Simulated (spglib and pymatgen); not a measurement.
```yaml
crystal:
  lattice:
    - [-3.03015, 4.28063, 3.06955]
    - [3.03015, -4.28063, 3.06955]
    - [3.03015, 4.28063, -3.06955]
  atoms:
    - { symbol: Ba, position: [0.74626, 0.99626, 0.75000] }
    - { symbol: Ba, position: [0.25374, 0.00374, 0.25000] }
    - { symbol: Pb, position: [0.50000, 0.50000, 0.00000] }
    - { symbol: Pb, position: [0.00000, 0.50000, 0.50000] }
    - { symbol: O, position: [0.71568, 0.50000, 0.71568] }
    - { symbol: O, position: [0.28432, 0.50000, 0.28432] }
    - { symbol: O, position: [0.28432, 0.00000, 0.78432] }
    - { symbol: O, position: [0.71568, 0.00000, 0.21568] }
    - { symbol: O, position: [0.18771, 0.43771, 0.75000] }
    - { symbol: O, position: [0.81229, 0.56229, 0.25000] }
```

### Question
Compute the reciprocal basis b1, b2, b3 (a_i·b_j = 2π δ_ij).

### Answer
rows in 1/Å:
```
0.0000  0.7339  1.0235
1.0368  0.0000  1.0235
1.0368  0.7339  0.0000
```

Zone volume 1.558 Å⁻³.

### Question
How many irreducible k-points remain of a Γ-centred 10×10×10 mesh, with time reversal?

### Answer
171 of 1000.

The structure is the DFT-relaxed one (GGA, GGA+U or r2SCAN) of Materials Project entry mp-22230. Analysis: spglib and pymatgen, 0.01 Å.
